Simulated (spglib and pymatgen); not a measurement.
The cell below is in an arbitrary setting: basis, origin, orientation and order of atoms are not standard.

```
CELL_PARAMETERS angstrom
     12.69735     0.00000     0.00000
    -12.69735    -7.42623     5.93587
     12.69735    -7.42623     0.00000
ATOMIC_POSITIONS crystal
  Mn 0.04469 0.53761 0.56465
  Mn 0.04683 0.02926 0.82300
  Mn 0.51129 0.02091 0.08135
  Mn 0.04897 0.52091 0.08135
  Mn 0.58237 0.03761 0.56465
  Mn 0.54683 0.52926 0.32300
  Mn 0.54683 0.02926 0.32300
  Mn 0.04683 0.52926 0.82300
  S  0.17934 0.77433 0.60215
  S  0.69906 0.78419 0.59229
  S  0.24750 0.78419 0.04385
  S  0.86486 0.26711 0.33515
  S  0.36588 0.28419 0.59229
  S  0.25810 0.79236 0.80990
  S  0.38796 0.29236 0.80990
  S  0.91432 0.28419 0.04385
  S  0.84616 0.27433 0.60215
  S  0.39460 0.27433 0.05371
  S  0.68020 0.76711 0.33515
  S  0.22880 0.79141 0.31085
  S  0.70570 0.76616 0.83610
  S  0.83556 0.26616 0.83610
  S  0.72778 0.77433 0.05371
  S  0.41346 0.29141 0.31085
  Si 0.39174 0.12166 0.98060
  Si 0.70192 0.93686 0.66540
  Si 0.52214 0.43686 0.66540
  Si 0.57152 0.62166 0.98060
```

Question: Reduce this cell to its standard setting and name the space group.

Answer: Orthorhombic, point group mmm, Pearson symbol oP28; the primitive cell holds 28 atoms. Sites, in one of the equivalent choices of origin:

Space group Pnma (No. 62); a = 12.6973 Å, b = 7.4262 Å, c = 5.9359 Å, α = β = γ = 90.00°

| atom | site | symmetry | x | y | z |
|---|---|---|---|---|---|
| Mn | 4c | .m. | 0.2312 | 0.2500 | 0.5083 |
| Mn | 4a | -1 | 0.0000 | 0.0000 | 0.0000 |
| Si | 4c | .m. | 0.4101 | 0.2500 | 0.0924 |
| S | 8d | 1 | 0.3334 | 0.0242 | 0.2451 |
| S | 4c | .m. | 0.0923 | 0.7500 | 0.2379 |
| S | 4c | .m. | 0.0649 | 0.2500 | 0.2631 |

The structure is the DFT-relaxed one (GGA, GGA+U or r2SCAN) of Materials Project entry mp-5056. Worked out with spglib and pymatgen to 0.01 Å.
